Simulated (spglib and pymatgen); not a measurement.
## Nd₂EuSe₄ in I-42d

Space group I-42d (No. 122); a = b = 9.0113 Å, c = 8.9836 Å, α = β = γ = 90.00°

```
atom  site  symmetry       x       y       z
----  ----  --------  ------  ------  ------
Nd      8d       .2.  0.1268  0.2500  0.1250
Eu      4b      -4..  0.0000  0.0000  0.5000
Se     16e         1  0.1754  0.5744  0.0560
```

### Question
Decompose the zone-centre vibrations into irreducible representations and say which are IR or Raman active.

### Answer
Point group -42m, 14 atoms in the primitive cell, 42 modes. Γ = 4A1 + 5A2 + 5B1 + 6B2 + 11E. Acoustic: B2 + E. IR active: 5B2 + 10E. Raman active: 4A1 + 5B1 + 5B2 + 10E. Silent: 5A2. (Labels as in phonopy's character tables, standard setting.)

The structure is the DFT-relaxed one (GGA, GGA+U or r2SCAN) of Materials Project entry mp-36407. By spglib and pymatgen, symprec 0.01 Å.
